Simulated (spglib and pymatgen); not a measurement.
## Hg: one structure

This cell was written in a non-standard basis with a shifted origin.

```
CELL_PARAMETERS angstrom
      8.20005    -4.73430     3.18522
      5.46670     0.00000    -3.18522
      2.73335     4.73430    -3.18522
ATOMIC_POSITIONS crystal
  Hg 0.09791 0.94465 0.61157
  Hg 0.76457 0.27798 0.94491
  Hg 0.59791 0.94465 0.11157
  Hg 0.68124 0.11131 0.52824
  Hg 0.26457 0.27798 0.44491
  Hg 0.18124 0.11131 0.02824
```

### Question
Reduce this cell to its standard setting and name the space group.

### Answer
Hexagonal, point group 6/mmm, Pearson symbol hP3; the primitive cell holds 3 atoms. Sites, in one of the equivalent choices of origin:

Space group P6/mmm (No. 191); a = 5.467 Å, b = 5.467 Å, c = 3.185 Å, α = 90.00°, β = 90.00°, γ = 120.00°

| atom | site | symmetry | x | y | z |
|---|---|---|---|---|---|
| Hg | 2d | -6m2 | 0.3333 | 0.6667 | 0.5000 |
| Hg | 1a | 6/mmm | 0.0000 | 0.0000 | 0.0000 |

The structure is the DFT-relaxed one (GGA, GGA+U or r2SCAN) of Materials Project entry mp-10861. Analysis: spglib and pymatgen, 0.01 Å.
